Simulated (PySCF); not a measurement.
Gas-phase reaction: 2 C3H8 + 5 CH3OH + CO = 6 C2H5OH

Energies from PySCF, thermal terms from the rigid-rotor harmonic-oscillator model, ideal gas at 1 bar. Table values come from the NASA 1993 polynomials. S°(298 K) at PBE0/def2-TZVP differs from the NASA 1993 table for C2H5OH (-11 J/mol/K); whether the harmonic model or the table's entry is off was not settled. † marks an energy on the PBE0/def2-TZVP geometry and frequencies. MP2 freezes the core. All species are closed-shell singlets. No R ln 2 is added for the mirror-image form of C2H5OH. MP2 isn't extrapolated to the basis-set limit; its ΔH°(298 K) is -70.4 kJ in def2-SVP and -81.4 kJ in def2-TZVPP. The harmonic model lacks anharmonicity and excited electronic states, which grow with temperature; levels with a mode under 35 cm⁻¹ are left out. Internal rotation in C3H8, CH3OH, C2H5OH is treated as a harmonic vibration of one conformer, which makes the entropy rough.

| level | ΔH°(298 K), kJ | minus table | ΔG°(1000 K), kJ |
|---|---|---|---|
| table | -85.1 | - | 161.0 |
| BLYP/def2-TZVP† | -41.4 | 43.7 | 261.5 |
| HF/def2-TZVP† | -5.0 | 80.1 | 297.9 |
| M06-2X/def2-TZVP† | -89.0 | -3.9 | 213.9 |
| MP2/def2-SVP† | -70.4 | 14.7 | 232.5 |
| PBE/def2-TZVP† | -106.8 | -21.7 | 196.1 |
| PBE0/def2-SVP† | -140.9 | -55.8 | 161.9 |
| r2SCAN/def2-TZVP† | -110.4 | -25.3 | 192.4 |
| ωB97M-V/def2-TZVP† | -83.2 | 1.9 | 219.7 |
| ωB97X-V/def2-TZVP† | -95.5 | -10.4 | 207.4 |
